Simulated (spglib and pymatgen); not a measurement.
LaGaSi: a form to analyse

```cif
data_Ga4La4Si4
_chemical_formula_sum 'La4 Ga4 Si4'
_space_group_name_H-M_alt 'I41md'
_space_group_IT_number 109
_space_group_name_Hall 'I 4bw -2'
_cell_length_a 4.32669
_cell_length_b 4.32669
_cell_length_c 14.36312
_cell_angle_alpha 90.000
_cell_angle_beta 90.000
_cell_angle_gamma 90.000
loop_
_atom_site_label
_atom_site_type_symbol
_atom_site_symmetry_multiplicity
_atom_site_Wyckoff_symbol
_atom_site_fract_x
_atom_site_fract_y
_atom_site_fract_z
_atom_site_occupancy
La1 La 4 a 0.00000 0.00000 0.12465 1
Ga1 Ga 4 a 0.00000 0.00000 0.54172 1
Si1 Si 4 a 0.00000 0.00000 0.70862 1
```

Which lines does a powder of this crystal give with neutron radiation (λ = 1.5401 Å)?

Simulated powder pattern, neutron, λ = 1.5401 Å (kinematic, ideal powder, no thermal factors, coherent scattering alone; the 30 strongest lines at most, above 1 %, up to 2θ = 90°):

| 2θ (°) | I/Imax (%) | hkl |
|---|---|---|
| 21.42 | 2.7 | (101) |
| 24.77 | 2.8 | (004) |
| 27.76 | 25 | (103) |
| 31.76 | 100 | (112) |
| 37.54 | 60 | (105) |
| 41.70 | 58 | (200) |
| 47.35 | 1.2 | (211) |
| 48.21 | 2.4 | (116) |
| 49.08 | 38 | (107) |
| 49.11 | 3.2 | (204) |
| 50.84 | 17 | (213) |
| 57.35 | 59 | (215) |
| 60.45 | 31 | (220) |
| 61.90 | 6.1 | (109) |
| 66.32 | 47 | (217) |
| 66.35 | 2.0 | (224) |
| 67.75 | 1.8 | (208) |
| 67.78 | 5.4 | (303) |
| 69.91 | 54 | (312) |
| 72.64 | 26 | (1 1 10) |
| 73.37 | 21 | (305) |
| 77.43 | 9.1 | (219) |
| 80.09 | 11 | (0 0 12) |
| 80.82 | 2.3 | (316) |
| 81.48 | 18 | (307) |
| 82.80 | 1.4 | (228) |
| 82.84 | 8.4 | (323) |
| 88.13 | 34 | (325) |

Coordinates from mp-1222823 of the Materials Project (computed, not measured). By spglib and pymatgen, symprec 0.01 Å.
